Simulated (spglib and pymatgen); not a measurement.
**Tm₄MgRh: one structure**

Space group F-43m (No. 216); a = 13.4926 Å, b = 13.4926 Å, c = 13.4926 Å, α = 90.00°, β = 90.00°, γ = 90.00°

| atom | site | symmetry | x | y | z |
|---|---|---|---|---|---|
| Tm | 16e | .3m | 0.9043 | 0.9043 | 0.9043 |
| Tm | 24g | 2.mm | 0.0625 | 0.2500 | 0.2500 |
| Tm | 24f | 2.mm | 0.0000 | 0.0000 | 0.3144 |
| Mg | 16e | .3m | 0.6710 | 0.6710 | 0.6710 |
| Rh | 16e | .3m | 0.1087 | 0.1087 | 0.1087 |

Q: List the spots of the zero-order Laue zone for the beam along [1 -1 0].

A: one of each Friedel pair, out to 0.36 1/Å (kinematic intensities, thin crystal, no double diffraction; above 0.5 % of the strongest):

```tsv
hkl	g (1/Å)	d (Å)	I (%)
111	0.128	7.790	11
1 1 -1	0.128	7.790	11
002	0.148	6.746	5.7
220	0.210	4.770	0.7
113	0.246	4.068	1.9
1 1 -3	0.246	4.068	1.9
222	0.257	3.895	0.7
2 2 -2	0.257	3.895	0.7
004	0.296	3.373	3.6
331	0.323	3.095	34
3 3 -1	0.323	3.095	34
224	0.363	2.754	60
2 2 -4	0.363	2.754	60
```

Structure: Materials Project mp-1208049, relaxed with DFT. (spglib and pymatgen; tolerance 0.01 Å.)
